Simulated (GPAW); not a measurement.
# C/Pd(100): simulated STM images

Wanted: filled- and empty-state images of C/Pd(100), with its work function.

Main program and level: GPAW 26.7.0; GPAW, PAW setups; slab in vacuum, relaxation, in the first sound run; inputs show where later runs differ.

Most raw output is cut from this account.

## Step 1: Set-up

The cell holds 5 atoms: 4 Pd and 1 C. Its edges and angles: a = 2.751 Å, b = 2.751 Å, c = 24.751 Å, α = 90.0°, β = 90.0°, γ = 90.0°. Vacuum lies along c.

## Step 2: Relaxation

Forces are removed first; all later runs use this geometry. The lowest 2 atoms are held at bulk positions and keep their forces.

Input file run.py:

```python
import json
import numpy as np
from ase import Atoms
from ase.constraints import FixAtoms
from ase.optimize import BFGS
from gpaw import GPAW, PW

slab = Atoms(
    ['Pd', 'Pd', 'Pd', 'Pd', 'C'],
    positions=[
        [1.37532, 1.37532, 9.00000],
        [0.00000, 0.00000, 10.94500],
        [1.37532, 1.37532, 12.89000],
        [0.00000, 0.00000, 14.83500],
        [1.37532, 1.37532, 15.75123]],
    cell=[[2.75065, 0.0, 0.0], [0.0, 2.75065, 0.0], [0.0, 0.0, 24.75123]],
    pbc=[True, True, False])

slab.calc = GPAW(mode=PW(500), xc='PBE', kpts={'size': (11, 11, 1), 'gamma': True},
                 occupations={'name': 'fermi-dirac', 'width': 0.1}, nbands='160%',
                 convergence={'density': 1e-05}, maxiter=200,
                 poissonsolver={'dipolelayer': 'xy'},
                 symmetry={'tolerance': 1e-3, 'extra_ids': [1, 1, 0, 0, 0]}, txt='slab.txt')
result = {}
slab.set_constraint(FixAtoms([0, 1]))
path = []
opt = BFGS(slab, maxstep=0.2)
opt.attach(lambda: path.append((slab.get_potential_energy(), slab.positions.tolist(), slab.get_forces().tolist())))
result['relaxed'] = bool(opt.run(fmax=0.03, steps=40))
result['path'] = path
energy = slab.get_potential_energy()
fermi = slab.calc.get_fermi_level()
v = slab.calc.get_electrostatic_potential().mean((0, 1)) - fermi
n = slab.calc.get_pseudo_density().mean((0, 1))
L = slab.cell[2, 2]
z = np.arange(len(v)) * L / len(v)
low, high = slab.positions[:, 2].min(), slab.positions[:, 2].max()
below, above = np.interp([low - 6.8, high + 6.8], z, v)
slopes = [np.interp(x, z, np.gradient(v, z)) for x in (low - 6.8, high + 6.8)]
eps = np.array([[slab.calc.get_eigenvalues(k, s) for k in range(len(slab.calc.get_ibz_k_points()))]
                for s in range(slab.calc.get_number_of_spins())]) - fermi
top, bottom = eps[eps < 0].max(), eps[eps > 0].min()
dipole = slab.get_dipole_moment()[2]
print(f'energy {energy:.4f} eV, Fermi level {fermi:.4f} eV, dipole {dipole:.5f} e A')
print(f'potential 6.8 A off the faces, from the Fermi level: lower {below:.4f} eV, upper {above:.4f} eV')
print(f'slope of the potential there: lower {slopes[0]:.5f}, upper {slopes[1]:.5f} eV/A')
print(f'nearest levels on the mesh: {top:.4f} and {bottom:.4f} eV')
print('magnetic moment', round(slab.get_magnetic_moment(), 3))
result.update(energy=energy, fermi=fermi, dipole=dipole, below=below, above=above, slopes=slopes, edges=[top, bottom],
              z=z.tolist(), v=v.tolist(), n=n.tolist(), positions=slab.positions.tolist(),
              forces=slab.get_forces(apply_constraint=False).tolist(), moments=slab.get_magnetic_moments().tolist())
json.dump(result, open('result.json', 'w'))
```

Run with:

```
$ OMP_NUM_THREADS=1 OPENBLAS_NUM_THREADS=1 python run.py
```

It took 18 min on 1 thread of Intel Xeon Platinum 8375C at 2.90GHz (Ice Lake), shared host; peak memory 0.3 GiB.

The steps of the relaxation:

| step | energy less that of the first step (eV) | largest force (eV/Å) |
| --- | --- | --- |
| 1 | 0.0000 | 1.4257 |
| 2 | -0.0307 | 1.1572 |
| 3 | -0.0895 | 0.3621 |
| 4 | -0.0977 | 0.4378 |
| 5 | -0.1075 | 0.4852 |
| 6 | -0.1165 | 0.4419 |
| 7 | -0.1234 | 0.3281 |
| 8 | -0.1311 | 0.1086 |
| 9 | -0.1326 | 0.0447 |
| 10 | -0.1326 | 0.0419 |
| 11 | -0.1326 | 0.0351 |
| 12 | -0.1325 | 0.0334 |
| 13 | -0.1325 | 0.0444 |
| 14 | -0.1326 | 0.0370 |
| 15 | -0.1326 | 0.0161 |

The atoms that moved most (Å):

| atom | dx | dy | dz | length |
| --- | --- | --- | --- | --- |
| Pd4 | 0.000 | 0.000 | 0.255 | 0.255 |
| Pd3 | 0.000 | 0.000 | 0.076 | 0.076 |
| C5 | 0.000 | 0.000 | -0.041 | 0.041 |

The relaxed structure:

```
Pd C
1.0
     2.75065    0.00000    0.00000
     0.00000    2.75065    0.00000
     0.00000    0.00000   24.75123
Pd C
4 1
Cartesian
  1.3753 1.3753 9.0000
  0.0000 0.0000 10.9450
  1.3753 1.3753 12.9659
  0.0000 0.0000 15.0901
  1.3753 1.3753 15.7107
```

This step gave:

- dipole along the normal: -0.01760 e·Å
- levels nearest the Fermi level on the mesh: -0.01145, 0.01443 eV from the Fermi level
- upper work function: 5.533 eV
- lower work function: 5.109 eV

The electrostatic potential energy of an electron (without an applied field's), less the Fermi level, planar mean oscillates, so the rows of the table below give means over windows of 1 Å about each position, cut where the curve ends. Its maxima inside the range that stand out by 2 % of the span (Å: eV): 10.0: -1.02, 12.0: -0.562, 14.0: -0.533. Its minima: 9.0: -19.3, 10.9: -19.5, 13.0: -19.5, 15.2: -24.7.

Electrostatic potential energy of an electron (without an applied field's), less the Fermi level, planar mean against z; means over each step:

z (Å), electrostatic potential energy of an electron (without an applied field's), less the Fermi level, planar mean (eV) and a bar from the least value:
```
        0        5.2 ##############################
        1        5.1 #############################
        2        5.1 #############################
        3        5.1 #############################
        4        5.1 #############################
        5        5.1 #############################
        6        5.1 #############################
        7        4.8 #############################
        8        0.6 ########################
        9      -14.7 ######
       10       -3.8 ###################
       11      -14.9 ######
       12       -3.1 ####################
       13      -14.9 ######
       14       -2.8 ####################
       15      -19.6 
       16       -9.5 ############
       17        4.6 #############################
       18        5.5 ##############################
       19        5.5 ##############################
       20        5.5 ##############################
       21        5.5 ##############################
       22        5.5 ##############################
       23        5.5 ##############################
       24        5.5 ##############################
```

The pseudo valence density, planar mean oscillates, so the rows of the table below give means over windows of 1.93 Å about each position, cut where the curve ends. Its maxima inside the range that stand out by 2 % of the span (Å: e/Å³): 9.1: 2.30, 11.0: 2.33, 13.0: 2.41, 15.1: 2.55. Its minima: 10.1: 0.360, 12.0: 0.315, 13.9: 0.286.

The pseudo valence density, planar mean by z; means over each step:

| z (Å) | pseudo valence density, planar mean (e/Å³) |
| --- | --- |
| 4.83 | 7.1e-5 |
| 6.76 | 0.0121 |
| 8.69 | 1.01 |
| 10.62 | 1.09 |
| 12.55 | 1.07 |
| 14.48 | 1.07 |
| 16.41 | 0.402 |
| 18.34 | 0.00177 |
| 20.27 | 4.0e-6 |

The relaxation lowered the energy of the cell by 0.133 eV (energies extrapolated to zero smearing; the optimiser's log prints free energies). The largest force left on a free atom is 0.016 eV/Å.

## Step 3: The slab's potential

The work function is the vacuum plateau of the electrostatic potential less the Fermi level; a dipole layer lets the two faces have plateaus of their own.

This step: GPAW, PAW setups; slab in vacuum (GPAW 26.7.0).

run.py: that of step 2 with these lines changed.

```diff
@@ -3,4 +3,3 @@
 from ase import Atoms
-from ase.constraints import FixAtoms
-from ase.optimize import BFGS
+from ase.dft.stm import STM
 from gpaw import GPAW, PW
@@ -12,5 +11,5 @@
         [0.00000, 0.00000, 10.94500],
-        [1.37532, 1.37532, 12.89000],
-        [0.00000, 0.00000, 14.83500],
-        [1.37532, 1.37532, 15.75123]],
+        [1.37532, 1.37532, 12.96586],
+        [-0.00000, -0.00000, 15.09011],
+        [1.37532, 1.37532, 15.71070]],
     cell=[[2.75065, 0.0, 0.0], [0.0, 2.75065, 0.0], [0.0, 0.0, 24.75123]],
@@ -22,10 +21,4 @@
                  poissonsolver={'dipolelayer': 'xy'},
-                 symmetry={'tolerance': 1e-3, 'extra_ids': [1, 1, 0, 0, 0]}, txt='slab.txt')
+                 symmetry={'tolerance': 1e-3}, txt='slab.txt')
 result = {}
-slab.set_constraint(FixAtoms([0, 1]))
-path = []
-opt = BFGS(slab, maxstep=0.2)
-opt.attach(lambda: path.append((slab.get_potential_energy(), slab.positions.tolist(), slab.get_forces().tolist())))
-result['relaxed'] = bool(opt.run(fmax=0.03, steps=40))
-result['path'] = path
 energy = slab.get_potential_energy()
@@ -51,2 +44,16 @@
               forces=slab.get_forces(apply_constraint=False).tolist(), moments=slab.get_magnetic_moments().tolist())
+
+# Images need the states of the whole zone, up to time reversal
+slab.calc = slab.calc.fixed_density(symmetry={'point_group': False}, txt='states.txt', nbands='250%',
+                                    convergence={'bands': 'CBM+1.3'})
+stm = STM(slab)
+result['stm'] = []
+for bias in [-1.0, 1.0]:
+    height = high + 4.0
+    current = stm.get_averaged_current(bias, height)
+    x, y, h = stm.scan(bias, current)
+    i, f = divmod(height / L * stm.ldos.shape[2], 1)
+    I = abs((1 - f) * stm.ldos[:, :, int(i)] + f * stm.ldos[:, :, int(i) + 1])
+    print(f'bias {bias} V: mean current at 4.0 A {current:.4e}, corrugation {np.ptp(h):.4f} A')
+    result['stm'].append(dict(bias=bias, current=current, h=(h - high).tolist(), I=I.tolist()))
 json.dump(result, open('result.json', 'w'))
```

Run time: 5.6 min. Hardware: 1 thread; peak memory 0.81 GiB.

Numbers from this step:

| Property | Result |
| --- | --- |
| dipole along the normal | -0.01775 e·Å |
| levels nearest the Fermi level on the mesh | -0.01143, 0.01444 eV from the Fermi level |
| corrugation -1 | 0.1130 Å |
| corrugation 1 | 0.3076 Å |

The electrostatic potential energy of an electron (without an applied field's), less the Fermi level, planar mean by z:

| z (Å) | electrostatic potential energy of an electron (without an applied field's), less the Fermi level, planar mean (eV) |
| --- | --- |
| 0.0 | 5.32 |
| 0.5 | 5.11 |
| 1.0 | 5.11 |
| 1.5 | 5.11 |
| 2.0 | 5.11 |
| 2.5 | 5.11 |
| 3.0 | 5.11 |
| 3.5 | 5.11 |
| 4.0 | 5.11 |
| 4.5 | 5.11 |
| 5.0 | 5.11 |
| 5.5 | 5.10 |
| 6.0 | 5.09 |
| 6.5 | 5.05 |
| 7.0 | 4.89 |
| 7.5 | 4.27 |
| 8.0 | 1.82 |
| 8.5 | -7.66 |
| 9.0 | -19.2 |
| 9.5 | -7.95 |
| 10.0 | -1.12 |
| 10.5 | -9.80 |
| 11.0 | -19.2 |
| 11.5 | -6.58 |
| 12.0 | -0.613 |
| 12.5 | -9.09 |
| 13.0 | -19.2 |
| 13.5 | -7.34 |
| 14.0 | -0.565 |
| 14.5 | -7.15 |
| 15.0 | -22.8 |
| 15.5 | -22.7 |
| 16.0 | -8.43 |
| 16.5 | 2.52 |
| 17.0 | 4.93 |
| 17.5 | 5.41 |
| 18.0 | 5.51 |
| 18.5 | 5.53 |
| 19.0 | 5.53 |
| 19.5 | 5.53 |
| 20.0 | 5.53 |
| 20.5 | 5.53 |
| 21.0 | 5.53 |
| 21.5 | 5.53 |
| 22.0 | 5.53 |
| 22.5 | 5.53 |
| 23.0 | 5.53 |
| 23.5 | 5.53 |
| 24.0 | 5.53 |
| 24.5 | 5.47 |

Table of pseudo valence density, planar mean by z:

z (Å), pseudo valence density, planar mean (e/Å³) and a bar:
```
      5.5       0.00 
      6.0       0.00 
      6.5       0.00 
      7.0       0.01 
      7.5       0.03 
      8.0       0.16 ##
      8.5       0.73 #########
      9.0       2.28 #############################
      9.5       0.79 ##########
     10.0       0.36 #####
     10.5       0.96 ############
     11.0       2.32 ##############################
     11.5       0.68 #########
     12.0       0.32 ####
     12.5       0.90 ############
     13.0       2.32 ##############################
     13.5       0.70 #########
     14.0       0.29 ####
     14.5       0.59 ########
     15.0       2.31 ##############################
     15.5       1.42 ##################
     16.0       0.57 #######
     16.5       0.17 ##
     17.0       0.03 
     17.5       0.01 
     18.0       0.00 
     18.5       0.00 
     19.0       0.00
```

Tip height over the top atom over a1 and a2. Sample bias -1 V, constant current at the mean current 4.0 Å over the top atom.

Ten even steps from '_' (3.95 Å) to '@' (4.06 Å):
```
______..--============--..____
____..::--============--::..__
....::::--====++++====--::::..
::------==++**####**++==------
========++**%%@@@@%%**++======
========**%%@@@@@@@@%%**======
======++##@@@@@@@@@@@@##++====
======++##@@@@@@@@@@@@##++====
========**%%@@@@@@@@%%**======
========++**%%@@@@%%**++======
::------==++**####**++==------
....::::--====++++====--::::..
____..::--============--::..__
______..--============--..____
______..::============::..____
```
Columns: a1 from 0 to 0.933; rows upwards: a2 from 0 to 0.933.

Local density of states summed over the bias window over a1 and a2. Sample bias -1 V, constant height 4.0 Å over the top atom.

Ten even steps from '0' (0.92 × 1e-6 arbitrary) to '9' (1.35 × 1e-6 arbitrary):
```
001234544543210
112234444443221
222234555543222
333346777764333
444467899876444
554578999987545
544579999997544
544579999997544
554578999987545
444467899876444
333346777764333
222234555543222
112234444443221
001234544543210
001234555543210
```
Columns: a1 from 0 to 0.933; rows upwards: a2 from 0 to 0.933.

Tip height over the top atom over a1 and a2. Sample bias 1 V, constant current at the mean current 4.0 Å over the top atom.

Ten even steps from '0' (3.83 Å) to '9' (4.13 Å):
```
001234566543210
012345566554321
223455666655432
334556777765543
445568888886554
555678999987655
666678999987666
666678999987666
555678999987655
445568888886554
334556777765543
223455666655432
012345566554321
001234566543210
000234566543200
```
Columns: a1 from 0 to 0.933; rows upwards: a2 from 0 to 0.933.

Local density of states summed over the bias window over a1 and a2. Sample bias 1 V, constant height 4.0 Å over the top atom.

Ten even steps from '_' (1.14 × 1e-6 arbitrary) to '@' (2.80 × 1e-6 arbitrary):
```
____..::--==++++++++==--::..__
......::--==++++++++==--::....
::::::--==++++****++++==--::::
------==++****####****++==----
======++**##%%%%%%%%##**++====
==++++++**%%@@@@@@@@%%**++++++
++++++**##%%@@@@@@@@%%##**++++
++++++**##%%@@@@@@@@%%##**++++
==++++++**%%@@@@@@@@%%**++++++
======++**##%%%%%%%%##**++====
------==++****####****++==----
::::::--==++++****++++==--::::
......::--==++++++++==--::....
____..::--==++++++++==--::..__
____..::--====++++====--::..__
```
Columns: a1 from 0 to 0.933; rows upwards: a2 from 0 to 0.933.

Force by atom:

| atom | x (eV/Å) | y (eV/Å) | z (eV/Å) | size |
| --- | --- | --- | --- | --- |
| Pd1 | 0.000 | 0.000 | -0.227 | 0.227 |
| Pd2 | 0.000 | 0.000 | 0.211 | 0.211 |
| Pd3 | 0.000 | 0.000 | 0.001 | 0.001 |
| Pd4 | 0.000 | 0.000 | 0.016 | 0.016 |
| C5 | 0.000 | 0.000 | -0.004 | 0.004 |

The potential is flat to 3.3e-5 eV/Å where it is read, so the vacuum is wide enough.

## Step 4: A changed run

One more run, with changed settings.

run.py: that of step 3 with these lines changed.

```diff
@@ -3,4 +3,3 @@
 from ase import Atoms
-from ase.dft.stm import STM
-from gpaw import GPAW, PW
+from gpaw import GPAW
 
@@ -17,5 +16,5 @@
 
-slab.calc = GPAW(mode=PW(500), xc='PBE', kpts={'size': (11, 11, 1), 'gamma': True},
+slab.calc = GPAW(mode='fd', h=0.4, xc='PBE', kpts={'size': (11, 11, 1), 'gamma': True},
                  occupations={'name': 'fermi-dirac', 'width': 0.1}, nbands='160%',
-                 convergence={'density': 1e-05}, maxiter=200,
+                 convergence={'density': 1e-05}, maxiter=75,
                  poissonsolver={'dipolelayer': 'xy'},
@@ -44,16 +43,2 @@
               forces=slab.get_forces(apply_constraint=False).tolist(), moments=slab.get_magnetic_moments().tolist())
-
-# Images need the states of the whole zone, up to time reversal
-slab.calc = slab.calc.fixed_density(symmetry={'point_group': False}, txt='states.txt', nbands='250%',
-                                    convergence={'bands': 'CBM+1.3'})
-stm = STM(slab)
-result['stm'] = []
-for bias in [-1.0, 1.0]:
-    height = high + 4.0
-    current = stm.get_averaged_current(bias, height)
-    x, y, h = stm.scan(bias, current)
-    i, f = divmod(height / L * stm.ldos.shape[2], 1)
-    I = abs((1 - f) * stm.ldos[:, :, int(i)] + f * stm.ldos[:, :, int(i) + 1])
-    print(f'bias {bias} V: mean current at 4.0 A {current:.4e}, corrugation {np.ptp(h):.4f} A')
-    result['stm'].append(dict(bias=bias, current=current, h=(h - high).tolist(), I=I.tolist()))
 json.dump(result, open('result.json', 'w'))
```

The job ended after 2.8 min (1 thread; peak memory 0.23 GiB).

The run finished. A setting was moved off its sound value on purpose, so it serves as a test and not as the result.

The fault put into the input: a grid far too coarse (mode = "fd" and h = 0.4).

Side by side:

| quantity | this run | sound run | difference |
| --- | --- | --- | --- |
| dipole along the normal (e·Å) | 0.015075 | -0.017748 | 0.0328 |
| upper work function (eV) | 4.7348 | 5.5332 | -0.798 |
| lower work function (eV) | 5.0741 | 5.1087 | -0.0347 |

The two runs differ clearly in the upper work function: 4.73 eV against 5.53 eV.

## Step 5: What came out

- work function, upper and lower face: 5.533 and 5.109 eV
- dipole along the normal: -0.0177 e Å
- corrugation at -1 V: 0.113 Å
- corrugation at 1 V: 0.308 Å

The corrugation at constant current is largest at 1 V, where the tip height varies by 0.31 Å over the cell. Negative sample bias images filled states, positive bias empty ones. The two faces differ by 0.42 eV, the step that the slab's dipole makes (e p/(ε0 A) gives 0.42 eV), so the dipole layer is needed. The images are of Tersoff-Hamann type: an s-wave tip, no tip-sample forces, heights closer than in a microscope. The cell of 7.57 Å² holds one C, started on one chosen site; other sites and coverages weren't tried. The in-plane lattice was kept as typed, which isn't the functional's own and leaves some strain; spin-orbit coupling and temperature are left out.

[Logs are printed without paths, hosts, clocks, repeated set-up lines and the standing remarks that a program may print on its own settings, such as how far it seeks lower states.]

[Hosts, paths, dates, database ids (printed as entryN), source tags and the programs' standing remarks are cut or masked in the printed files.]
